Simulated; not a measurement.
A self-consistent single point of the (001) slab of SiOs (parent structure as set up here; 4 atoms in the cell) with the unnamed code.

Computed with PBE (plane waves, PAW; the unnamed code).

```yaml
crystal:
  lattice:
    - [3.88978, 0.00000, 0.00000]
    - [-1.94489, 3.36865, 0.00000]
    - [0.00000, 0.00000, 20.04780]
  atoms:
    - { symbol: Si, position: [0.33333, 0.66667, 0.39905] }
    - { symbol: Si, position: [0.66667, 0.33333, 0.53365] }
    - { symbol: Os, position: [0.00000, 0.00000, 0.60095] }
    - { symbol: Os, position: [0.00000, 0.00000, 0.46635] }
```

Reference input (self-consistent single point, DFT, PBE, plane waves, default PAW files): basis.ecutwfc = 30.9 Ry; kpoints.mp_grid.grid = 10 10 1; hamiltonian.xc = pbe; hamiltonian.pseudopotentials = {kind: paw} (the program's default PAW files); scf.occupations.method = gaussian; scf.occupations.width = 0.0037 Ry. This run's input differs from it in these lines:

Input for the unnamed code:
```diff
@@ -12,3 +12,3 @@
 basis:
-  ecutwfc: 30.9 Ry
+  ecutwfc: 46.3 Ry
 kpoints:
```

Output, abridged:

```
SCF iter   1: F=—  HF=-24035.173245 eV  |F-HF|=—  |Δ(HF+E_count)|=         —  Δρ=5.78e-3  dr2=1.68e-1  ethr=1.77e-3  ⟨swp⟩=8.2  Hψ=1785  notcnv=0
all-band conjugate gradients solve this SCF's bands
preconditioner: auto → LDOS
SCF iter   2: F=—  HF=-24035.173803 eV  |F-HF|=—  |Δ(HF+E_count)|=   5.57e-4  Δρ=3.84e-3  dr2=1.40e-1  ethr=4.20e-4  ⟨swp⟩=2.9  Hψ=628  notcnv=0
   [... lines left out ...]
SCF iter   5: F=—  HF=-24035.160664 eV  |F-HF|=—  |Δ(HF+E_count)|=   3.48e-5  Δρ=1.53e-4  dr2=1.12e-4  ethr=1.36e-6  ⟨swp⟩=2.2  Hψ=481  notcnv=0
SCF iter   6: F=—  HF=-24035.160650 eV  |F-HF|=—  |Δ(HF+E_count)|=   1.44e-5  Δρ=4.44e-5  dr2=1.16e-5  ethr=2.79e-7  ⟨swp⟩=2.6  Hψ=470  notcnv=0
SCF iter   7: F=—  HF=-24035.160748 eV  |F-HF|=—  |Δ(HF+E_count)|=   9.80e-5  Δρ=1.37e-5  dr2=7.42e-7  ethr=2.91e-8  ⟨swp⟩=1.6  Hψ=384  notcnv=0
SCF iter   8: F=-24035.160748 eV  HF=-24035.160748 eV  |F-HF|=2.04e-8  |Δ(HF+E_count)|=   4.39e-7  Δρ=3.41e-6  dr2=6.74e-8  ethr=2.50e-10  ⟨swp⟩=6.6  Hψ=1549  notcnv=0
SCF 1 converged in 8 iterations: F = -24035.160748 eV  dr2 = 6.74e-8
Free energy (F): -24035.160748 eV
Internal energy: -24035.153010 eV  (E = F + TS)
E sigma→0 (E₀):  -24035.156879 eV
Entropy (-TS):   -0.007739 eV (-1.935 meV/atom)
Fermi energy:    0.543517 eV
--- Forces (eV/Å), atoms counted from 1 ---
  atom   1  Si     0.00000000     0.00000000     2.99109219
  atom   2  Si     0.00000000     0.00000000     1.37998862
  atom   3  Os     0.00000000     0.00000000    -3.66113431
  atom   4  Os     0.00000000     0.00000000    -0.70975756
--- Stress (GPa, compression-positive) ---
       -7.545985       0.000000       0.000000
        0.000000      -7.545985       0.000000
        0.000000       0.000000      -7.351947
  P = ⅓ Tr σ = -7.4813 GPa (-74.813 kbar)
  The stress holds the Pulay correction. Without it, at fixed plane waves, as pw.x and ABINIT print it: P = -7.4819 GPa
```

The run converged in 8 iterations. Against the reference run the free energy goes down by 1.1 meV/atom and the largest force moves little (3.660 to 3.661 eV/Å).

The starting cell was generated: these elements placed on a structure prototype, without a prior relaxation; it need not be a known phase or ordering of this composition. The slab is cut from that crystal, and its faces are unrelaxed. Its lattice was rescaled in the plane by a random factor within 2.5 % of one. Spin-orbit coupling is off. Spin polarisation is off. The two faces of this cut differ, and no dipole correction was used. Forces in this geometry exceed 1 eV/Å.
